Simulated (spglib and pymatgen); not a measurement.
```
CELL_PARAMETERS angstrom
      6.93418     0.00000     0.00000
      0.00000     4.44263     0.00000
      0.00000     0.00000     7.72135
ATOMIC_POSITIONS crystal
  Tb 0.53267 0.25000 0.17986
  Tb 0.46733 0.75000 0.82014
  Tb 0.96733 0.75000 0.67986
  Tb 0.03267 0.25000 0.32014
  Al 0.64289 0.25000 0.56340
  Al 0.35711 0.75000 0.43660
  Al 0.85711 0.75000 0.06340
  Al 0.14289 0.25000 0.93660
  Pd 0.72579 0.75000 0.38294
  Pd 0.27421 0.25000 0.61706
  Pd 0.77421 0.25000 0.88294
  Pd 0.22579 0.75000 0.11706
```

Question: Compute the reciprocal basis b1, b2, b3 (a_i·b_j = 2π δ_ij).

Answer: rows in 1/Å:
```
0.9061  0.0000  0.0000
0.0000  1.4143  0.0000
0.0000  0.0000  0.8137
```

Zone volume 1.043 Å⁻³.

Question: Reduce the Γ-centred 4×5×3 Monkhorst–Pack mesh by symmetry and time reversal: how many points are left?

Answer: 18 of 60.

Coordinates from mp-12722 of the Materials Project (computed, not measured). (spglib and pymatgen; tolerance 0.01 Å.)
